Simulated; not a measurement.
# Debugging a many-body input for TiO2 (Anatase)

Aim: the lowest exciton of TiO2 (Anatase). The first input has a fault.

Main program and level: unnamed code; Bethe-Salpeter equation with static RPA screening on PBE, plane waves, PAW.

### Step 1. The starting structure

It takes space group I4_1/amd (No. 141, tetragonal). Conventional cell: a = 3.784 Å, b = 3.784 Å, c = 9.515 Å, α = 90.00°, β = 90.00°, γ = 90.00°. Nearest to Ti lie 6 O at 1.93 to 1.98 Å. Nearest to O lie 3 Ti at 1.93 to 1.98 Å. Farther neighbours and most contacts between anions are not listed.

The cell and positions come from the Crystallography Open Database and are kept as given unless a step says otherwise. The default PAW set here is soft_2. Its files were made with PBE.

### Step 2. First try

input.yaml

```yaml
crystal:
  lattice:
    - [-1.8921, 1.8921, 4.7573]
    - [1.8921, -1.8921, 4.7573]
    - [1.8921, 1.8921, -4.7573]
  atoms:
    - { symbol: Ti, position: [0.0, 0.0, 0.0] }
    - { symbol: Ti, position: [0.75, 0.25, 0.5] }
    - { symbol: O, position: [0.2081, 0.2081, 0.0] }
    - { symbol: O, position: [0.9581, 0.4581, 0.5] }
    - { symbol: O, position: [0.5419, 0.0419, 0.5] }
    - { symbol: O, position: [0.7919, 0.7919, 0.0] }
kpoints:
  mp_grid: { grid: [6, 6, 6] }
hamiltonian:
  xc: pbe
scf:
  occupations: { method: fixed }
gw:
  n_empty_bands: 71
  ecut_chi: 60
  qp_bands: [v2, c2]
  qp_kpoints: band_edges
  screening: { model: contour_deformation }
  q_mesh: [1, 1, 1]
  bse: { transition_bands: [v2, c2] }
```

On the command line:

```
> dft run input.yaml --threads 2 --pin off --max-ram 92160MiB --backend cuda --events-out ev --progress --plain --runs-dir out --devices 1 --max-vram 13GiB  # rebuilt from the run's record
```

Numbers of over 12 decimals in the logs are rounded to 6 here.

Log:

```text
Error: inconsistent input (gw.bse, gw.q_mesh): the BSE direct kernel pairs every (k, k′) transition, so its q = k − k′ transfer set is the full k-mesh — a coarser gw.q_mesh cannot host it; drop q_mesh (the screening then runs on the k-mesh) or drop the bse: block
```

The job ended after 0.04 s (2 threads of AMD EPYC 7R13 (Zen 3), shared host; peak memory 0.044 GiB).

**What went wrong?**

The run ended with an error.

The program's message: “Error: inconsistent input (gw.bse, gw.q_mesh): the BSE direct kernel pairs every (k, k′) transition, so its q = k − k′ transfer set is the full k-mesh — a coarser gw.q_mesh cannot host it; drop q_mesh …”

The fault: q mesh beside excitons. The electron-hole kernel needs every transfer of the k mesh.

### Step 3. A better input

Light makes an electron and a hole together. The Bethe-Salpeter equation adds their screened attraction and their exchange, in a window of bands around the gap. The screening is rebuilt for this mesh, statically, with 110 empty bands and 150 eV, which need not match the G0W0 run that gave the shift.

input.yaml, the sections that differ from step 2:

```yaml
gw:
  n_empty_bands: 110
  ecut_chi: 150
  qp_bands: [v1, c1]
  qp_kpoints: []
  bse:
    transition_bands: [v6, c6]
    qp_source: scissors
    spin: both
    broadening: 0.15
    e_max: 10
    de: 0.1
    n_excitons: 12
    scissors: 1.481
# crystal, kpoints, hamiltonian, scf: as in step 2
```

Log:

```text
GPUs: using 1 of 1 available (devices: 1).
[...]
device memory: the entry about to start is reckoned to put 1.2 GiB on a device that reports 55.7 GiB free (of which the cap on the GPU budget leaves the run 13.0 GiB)
GPU FFT provider: cuFFT
GPU libraries: cuBLAS 13.8.2, cuFFT 12.4.0, cuSOLVER 12.3.4
Crystal: 6 atoms, lattice volume = 68.125 Å³
Basis set: ecut = 420 eV, 1315 PW (Γ)
Bands: 30, of which v1, the nominal top of the filled ones, is band 24 counted from 1 (23 counted from 0)
Symmetry: 16 space group operations
[...]
k-points: 30 of 216
[...]
GPU buffer pool allocated for 64000 grid points (all kernels)
GPU transforms: local potential and band sums: pruned to the plane-wave sphere, on 40×40×40
[...]
SCF iter   1: F=—  HF=-7277.469444 eV  |F-HF|=—  |Δ(HF+E_count)|=         —  Δρ=3.44e-3  dr2=3.18e-3  ethr=1.77e-3  ⟨swp⟩=4.1  Hψ=3412  notcnv=0  defer=78
[...]
no quasiparticle row is asked (gw.qp_kpoints: []): no self-energy is formed
--- BSE, the full Hamiltonian: transition bands 19..30 (1-based), QP source scissors Δ = 1.4810 eV, η = 0.1500 eV ---
  direct gap over the transition bands E_g = 3.9543 eV
  independent-particle ε₂ (isotropic): the first peak in photon energy that reaches 0.5 of the largest value on the photon grid stands at 5.2000 eV
  singlet: D = 7776 transitions (at most N_k N_v N_c = 216·6·6), matrices of 60.49 MB by symmetry, their asymmetry as assembled 2.17e-13
    solver: dense (7776 poles)
    ε₂ (isotropic): the first peak in photon energy that reaches 0.5 of the largest value on the photon grid stands at 4.2000 eV
    lowest excitons Ω (binding E_g − Ω): Ω1 = 3.6314 eV (0.3228 eV) Ω2 = 3.6314 eV (0.3228 eV) Ω3 = 3.6607 eV (0.2936 eV)
  triplet (exchange-off; dark — its exciton energies are the physical product): D = 7776 transitions (at most N_k N_v N_c = 216·6·6), matrices of 60.49 MB by symmetry, their asymmetry as assembled 2.17e-13
    solver: dense (7776 poles)
[...]
[key lines of the parts left out:]
SCF converged after 6 iterations
Free energy (F): -7277.471112 eV
Fermi energy:    7.290149 eV
```

Elapsed: 48 s, on 1 × NVIDIA H100 80GB HBM3 (shared by 6 runs) with 2 threads; peak memory 2 GiB.

Reading the cycles: dr2 is the Hartree energy of the density residual (eV), the measure of convergence; HF is the Harris–Foulkes estimate of the energy, which meets the free energy F at convergence.

This step gave:

```yaml
rpa_eps_infinity_on_this_mesh_eigenvalues: 6.002, 6.555, 6.555
lowest_singlet_exciton: 3.631 eV
binding_of_the_lowest_state_below_the_direct_gap: 0.3228 eV
first_strong_exciton_over_a_fiftieth_of_the_strongest_listed: 3.631 eV
direct_gap_of_the_transition_levels: 3.954 eV
transitions_in_the_window: 7776
lowest_triplet_exciton: 3.624 eV
triplet_binding: 0.3303 eV
```

The binding is 1.2 times the screened Coulomb term of one mesh cell (0.26 eV), so it is not shown settled.

The lowest singlet stands at 3.631 eV, 0.323 eV under the least direct gap on its mesh.

### Step 4. Results

| Property | Result |
| --- | --- |
| first try | refused after 0.04 s |
| better run | lowest singlet 3.63 eV (6×6×6 mesh, bands v6 to c6, scissors 1.481 eV, screening to 150 eV, broadening 0.15 eV) |

What this shows: Without the fault the step runs. The lowest singlet lies at 3.631 eV, 0.323 eV below the direct gap of 3.954 eV and is bright.

[Paths, hosts, dates, memory and timing lines, banners, echoed tables and standing remarks are left out of the program output.]

[Logs are printed without paths, hosts, clocks, repeated set-up lines and the standing remarks that a program may print on its own settings, such as how far it seeks lower states.]

[Runs of the session that timed out or met a known fault of the program may be left out.]

[Cells called generated may have been cut or substituted from an entry of the Crystallography Open Database or the Materials Project.]

[Hosts, paths, dates, database ids (printed as entryN), source tags and the programs' standing remarks are cut or masked in the printed files.]
